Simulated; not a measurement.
We look at the energy of the reaction as written. Reaction: S (Fddd) + Se (P3₁21) + 2 In (I4/mmm) → cell A. Negative: the products are lower in energy.

Cell A: a slab of composition In2SeS, 4 atoms, hexagonal cell of 4.00 Å (13.9 Å²), symmetry P3m1 within 0.02 Å, 5.2 Å thick under 16 Å of vacuum, in-plane vectors held at the given values, so it may be strained; planes from bottom to top: Se | In × 2 | S, its two faces unlike (dipole correction applied); a model cell; spin state with PBE: run without spin, k-point mesh 9×9×1.
```xyz
4
Lattice="4.0000 0.0000 0.0000 -2.0000 3.4641 0.0000 0.0000 0.0000 21.2500" Properties=species:S:1:pos:R:3 pbc="T T T"
Se     2.0000     1.1547     7.9951
In     0.0000     2.3094     9.3048
In     0.0000     2.3094    12.1047
S      2.0000     1.1547    13.2254
```

Reference: S (Fddd), 32 atoms in the cell, k-point mesh 4×4×4 on the run's own vectors. Conventional cell: a = 10.3249 Å, b = 12.6972 Å, c = 24.3792 Å, α = β = γ = 90.00°.

Reference: Se (P3₁21), 3 atoms in the cell, k-point mesh 12×12×8 on the run's own vectors. Conventional cell: a = 4.0658 Å, b = 4.0658 Å, c = 5.1300 Å, α = 90.00°, β = 90.00°, γ = 120.00°.

Reference: In (I4/mmm), 1 atom in the cell, k-point mesh 24×24×24 on the run's own vectors. Conventional cell: a = b = 3.374 Å, c = 4.582 Å, α = β = γ = 90.00°.

All numbers come from an electronic-structure code, plane waves with PAW, its PAW set soft_1, cutoff 420 eV, 500 eV for r2SCAN. The structures are at rest with PBE+D3(BJ), within the held lattices; other levels are single points on them. HSE06 runs on coarser k-point meshes, mended by the PBE difference between the two meshes. Some cells are metallic or hold partly filled levels, where a hybrid on a coarse mesh is less sure. Neutral cells; Fermi-Dirac smearing of at most 0.10 eV in the solids, energies taken to zero width. The lattices are those relaxed with PBE+D3(BJ) or held as stated, so at other levels the solids can be strained, which adds to the spread. Larger cells are relaxed from a start prepared with the learned potential CHGNet, on a coarser mesh till forces fall under 0.03 eV/Å, which some starts already meet. A dispersion term (D3(BJ), or D4 for r2SCAN) was computed beside these levels and is taken off wherever the name lacks it. Space groups of crystals are read within 0.01 Å. No zero-point or thermal terms. The structures are the rest points that the relaxations reached, not proven lowest. Spin-orbit coupling is left out. Values are for these cell sizes. Cell A has symmetry P3m1 within 0.02 Å and got no random move, so less symmetric positions, which may lie lower, weren't tried.

Task: What value does r2SCAN give?

Result: -2.73 eV, for S (Fddd) + Se (P3₁21) + 2 In (I4/mmm) → cell A.

Task: List the value at the remaining levels and say how far they part.

Result: 
| Method | value (eV) | less r2SCAN |
|---|---|---|
| PBE | -2.17 | 0.56 |
| PBE+D3(BJ) | -1.75 | 0.98 |
| r2SCAN+D4 | -2.55 | 0.18 |
| HSE06 | -2.62 | 0.11 |

The levels shown span 0.98 eV, from r2SCAN (-2.73) to PBE+D3(BJ) (-1.75).
